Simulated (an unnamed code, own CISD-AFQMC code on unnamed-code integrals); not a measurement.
H2SSi, SMILES `[SiH]S` (lower singlet; H–Si–S–H torsion 180°) (charge 0, multiplicity 1). This singlet lies 1.55 eV below the relaxed triplet at the level composite: frozen-core CCSD(T) with HF/cc-pVQZ and the correlation energy extrapolated as X^-3 from cc-pVTZ and cc-pVQZ, plus phaseless AFQMC minus CCSD(T) in cc-pVTZ // PBE0-D3(BJ)/def2-TZVP (unnamed code).

Cartesian coordinates (Å):
```xyz
4

Si     0.8100     0.7251    -0.2063
S     -0.7989    -0.5962     0.1685
H      1.7857    -0.3969     0.1318
H     -1.7968     0.2680    -0.0939
```
Charge 0, spin multiplicity 1.

Frozen-core correlation energies in cc-pVDZ at a geometry from PBE0-D3(BJ)/def2-TZVP, on an HF energy of -687.61120 Ha (<S^2> = 0.00, restricted and unstable towards unrestricted orbitals). Wave-function levels are from the unnamed code, the walk from an own CISD-AFQMC code on the unnamed code integrals (time step 0.005/Ha, trial state from CCSD amplitudes, largest double 0.08).

```
level    correlation energy (mHa)
-------  ------------------------
MP2                        -218.8
CCSD                       -254.7
CCSD(T)                    -262.7
CCSDTQ                     -264.3
```

Task: What correlation energy does phaseless AFQMC give, and where does it lie among these levels?

Result: -264.1 ± 0.3 mHa (one standard error). AFQMC minus each level: MP2 -45.3 mHa, CCSD -9.4 mHa, CCSD(T) -1.4 mHa, CCSDTQ +0.2 mHa.
